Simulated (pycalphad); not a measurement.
CALPHAD calculation (pycalphad, COST 507 light-alloy database (1999)), 1 atm. The database dates from 1999; later assessments differ in places, in temperatures and in the compounds included. Phase fractions are per mole of atoms.

Task: Give the equilibrium state of Mn-9Ti (at.%) at 997 °C.

Result: α-Mn, fraction 0.671, with 10.0 Ti at.%; β-Mn, fraction 0.329, with 7.0 Ti at.%.

Task: Give the equilibrium state of Mn-9Ti (at.%) at 1077 °C.

Result: 
```
T = 1350.00 K, P = 101325 Pa, N = 1 mol of atoms
G = -77693 J/mol, H = 35939 J/mol, S = 84.17 J/(mol K)  (SER reference)
chemical potentials (J/mol): Mn -75838, Ti -96442
phase             fraction      x(Mn)      x(Ti)
CUB_A13             0.8968     0.9209     0.0791
MN4TI               0.1032     0.8150     0.1850
```

Database names, with the compositions (at.%) that they take in these runs: MN4TI: Mn 82 Ti 18. CUB_A13 is β-Mn.
